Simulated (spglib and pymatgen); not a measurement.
Space group R-3m, hexagonal axes (No. 166); a = 6.3740 Å, b = 6.3740 Å, c = 31.2993 Å, α = 90.00°, β = 90.00°, γ = 120.00°

```tsv
atom	site	symmetry	x	y	z
Cs	6c	3m	0.0000	0.0000	0.2824
Cs	6c	3m	0.0000	0.0000	0.1280
Na	6c	3m	0.0000	0.0000	0.4029
V	3a	-3m	0.0000	0.0000	0.0000
V	3b	-3m	0.0000	0.0000	0.5000
F	18h	.m	0.1488	0.2975	0.0362
F	18h	.m	0.0475	0.5237	0.1281
```

Question: Compute the powder pattern for Mo Kα radiation (λ = 0.71073 Å).

Answer: Simulated powder pattern, Mo Kα, λ = 0.71073 Å (kinematic, ideal powder, no thermal factors, no anomalous dispersion; the 30 strongest lines at most, above 1 %, up to 2θ = 45°):

| 2θ (°) | d (Å) | I/Imax (%) | hkl |
|---|---|---|---|
| 9.85 | 4.140 | 43 | (0 1 -1 5) |
| 11.74 | 3.474 | 65 | (1 0 -1 7) |
| 12.78 | 3.192 | 31 | (0 1 -1 8) |
| 12.80 | 3.187 | 100 | (1 1 -2 0) |
| 15.02 | 2.718 | 9.6 | (2 0 -2 2) |
| 15.66 | 2.608 | 17 | (0 0 0 12) |
| 16.18 | 2.525 | 41 | (2 0 -2 5) |
| 17.41 | 2.349 | 56 | (0 2 -2 7) |
| 18.13 | 2.255 | 16 | (2 0 -2 8) |
| 18.53 | 2.207 | 6.7 | (1 0 -1 13) |
| 19.75 | 2.072 | 8.9 | (0 1 -1 14) |
| 19.77 | 2.070 | 7.9 | (0 2 -2 10) |
| 20.28 | 2.018 | 12 | (1 1 -2 12) |
| 20.69 | 1.979 | 9.5 | (1 2 -3 5) |
| 21.67 | 1.891 | 21 | (2 1 -3 7) |
| 22.26 | 1.841 | 16 | (1 2 -3 8) |
| 22.27 | 1.840 | 21 | (3 0 -3 0) |
| 23.49 | 1.746 | 9.9 | (1 1 -2 15) |
| 23.61 | 1.737 | 11 | (2 0 -2 14) |
| 25.77 | 1.593 | 28 | (2 2 -4 0) |
| 26.02 | 1.579 | 6.5 | (1 0 -1 19) |
| 26.94 | 1.525 | 13 | (1 2 -3 14) |
| 27.65 | 1.487 | 7.3 | (3 1 -4 5) |
| 28.40 | 1.448 | 15 | (1 3 -4 7)+(2 2 -4 9) |
| 28.87 | 1.426 | 6.8 | (3 1 -4 8) |
| 29.10 | 1.415 | 9.3 | (0 2 -2 19) |
| 30.30 | 1.360 | 12 | (2 2 -4 12) |
| 31.27 | 1.319 | 8.0 | (4 0 -4 7) |
| 33.91 | 1.218 | 8.4 | (3 2 -5 7) |
| 34.32 | 1.205 | 13 | (4 1 -5 0) |

The structure is the DFT-relaxed one (GGA, GGA+U or r2SCAN) of Materials Project entry mp-561500. Analysis: spglib and pymatgen, 0.01 Å.
